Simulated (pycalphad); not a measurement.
Source of the numbers: pycalphad with the COST 507 light-alloy database (1999); pressure 1 atm. These are 1990s assessments: newer ones move some temperatures and phases. Amounts are mole fractions of atoms. Diffusion is slow at the low end, where real alloys seldom reach equilibrium.

Question: Give the equilibrium state of Zr-1.61Al (at.%) at 2100 K.

Answer: liquid, fraction 0.610, with 2.2 Al at.%; bcc, fraction 0.390, with 0.65 Al at.%.

Question: Give the equilibrium state of Zr-1.61Al (at.%) at 580 K.

Answer: 
```
T = 580.00 K, P = 101325 Pa, N = 1 mol of atoms
G = -27025 J/mol, H = 6269 J/mol, S = 57.40 J/(mol K)  (SER reference)
chemical potentials (J/mol): Zr -25604, Al -113879
phase             fraction      x(Zr)      x(Al)
HCP_A3              0.9928     0.9856     0.0144
ALZR3               0.0072     0.7500     0.2500
```

Database names, with the compositions (at.%) that they take in these runs: ALZR3: Zr 75 Al 25. HCP_A3 is hcp.
